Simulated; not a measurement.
# Habitual settings against a tight run: Ba₂ZrS₄ (I4/mmm, 7 atoms in the cell)

Self-consistent single point.

```
CELL_PARAMETERS angstrom
     -2.50732     2.50732     7.98087
      2.50732    -2.50732     7.98087
      2.50732     2.50732    -7.98087
ATOMIC_POSITIONS crystal
  Ba 0.64184 0.64184 0.00000
  Ba 0.35816 0.35816 0.00000
  Zr 0.00000 0.00000 0.00000
  S  0.50000 0.00000 0.50000
  S  0.00000 0.50000 0.50000
  S  0.83734 0.83734 0.00000
  S  0.16266 0.16266 0.00000
```

Method: PBEsol, default PAW files made with PBE (plane waves).

Base settings: basis.ecutwfc = 420 eV; kpoints.mp_grid.grid = 8 8 8; hamiltonian.xc = pbesol; hamiltonian.pseudopotentials = {kind: paw} (the program's default PAW files); scf.occupations.method = fixed.

Tight run (finer mesh or higher cutoff; not a proven limit): basis.ecutwfc: 420 eV → 590 eV; kpoints.mp_grid.grid: 8 8 8 → 11 11 11; scf.convergence.dr2_threshold: default (1e-07 eV) → 1e-09 eV. It gave top of the valence band (on the code's own zero) 6.37 eV; gap on the k-point mesh 0.59 eV; pressure -3.35 GPa; largest force (vector length) 0.115 eV/Å.

Quick runs, as changes from the base:
- A: the base itself
- B: kpoints.mp_grid.grid: 8 8 8 → 4 4 4; scf.occupations.method: fixed → gaussian; kpoints.mp_grid.shift: default → 0.5 0.5 0.5; scf.occupations.width: default → 0.136 eV; scf.convergence.dr2_threshold: default (1e-07 eV) → 0.001 eV
- C: basis.ecutwfc: 420 eV → 295 eV; scf.occupations.method: fixed → cold; kpoints.mp_grid.shift: default → 0.5 0.5 0.5; scf.occupations.width: default → 0.5 eV; width narrowed by the program to 0.0944 eV
- D: basis.ecutwfc: 420 eV → 335 eV; kpoints.mp_grid.grid: 8 8 8 → 2 2 2; hamiltonian.xc: pbesol → lda; scf.occupations.method: fixed → gaussian; scf.occupations.width: default → 0.272 eV; scf.convergence.dr2_threshold: default (1e-07 eV) → 0.001 eV [LDA (PW92)]
- E: basis.ecutwfc: 420 eV → 210 eV; scf.occupations.method: fixed → gaussian; scf.occupations.width: default → 0.2 eV
- F: basis.ecutwfc: 420 eV → 250 eV; kpoints.mp_grid.grid: 8 8 8 → 1 1 1; scf.occupations.method: fixed → methfessel_paxton; kpoints.mp_grid.shift: default → 0.5 0.5 0.5; scf.occupations.width: default → 0.136 eV
- G: kpoints.mp_grid.grid: 8 8 8 → 3 3 3; hamiltonian.xc: pbesol → hse06 [HSE06]

Energies are extrapolated to zero smearing width, which holds to low order in the width alone.

Dashes: time of B, D, E, F, under 30 s; energy of D, G, another energy zero; gap of D, E, F, left out as unsure on this mesh or at this smearing; count of G, another kind of functional, whose work the count does not hold.

Gaps are read on each run's own mesh, which may miss the band edges.

† marks runs with another functional, U, potentials or spin treatment: their distance from the tight run is not a convergence error alone.

The count of work is k-points × plane waves × bands × iterations; it is no time. Core times come from one kind of shared machine and are given to one figure; runs under 30 s give none.

Pressures in the table are the program's without its Pulay estimate, at a fixed set of plane waves; the tight run's value above holds the estimate.

The starting cell comes from a database of computed structures (which also holds hypothetical and non-ambient phases and stackings), without a prior relaxation at this level. Its lattice was rescaled by a random factor within 2.5 % of one. In the base run, with a pressure of about -3 GPa the cell is away from its equilibrium volume at this level.

```
run  energy less tight (meV/atom)  pressure less tight (GPa)  largest miss in a force vector (eV/Å)  gap on the mesh less tight (eV)  count of work / tight  core time / tight (rough)
---  ----------------------------  -------------------------  -------------------------------------  -------------------------------  ---------------------  -------------------------
A                             0.3                       0.00                                  0.000                           -0.014                   0.22                        0.3
B                             3.1                       0.03                                  0.006                            0.049                  0.035                          –
C                            18.1                      -0.73                                  0.009                            0.006                   0.23                        0.3
D†                              –                      -1.15                                  0.148                                –                 0.0091                          –
E                           379.9                      -9.01                                  0.076                                –                  0.087                          –
F                          1248.4                       3.91                                  1.929                                –                 0.0030                          –
G†                              –                       1.61                                  0.063                            0.982                      –                        0.7
```

Among the runs at the tight run's level, the energy misses run from 0.3 to 1248.4 meV/atom.

Keys are those of the program.
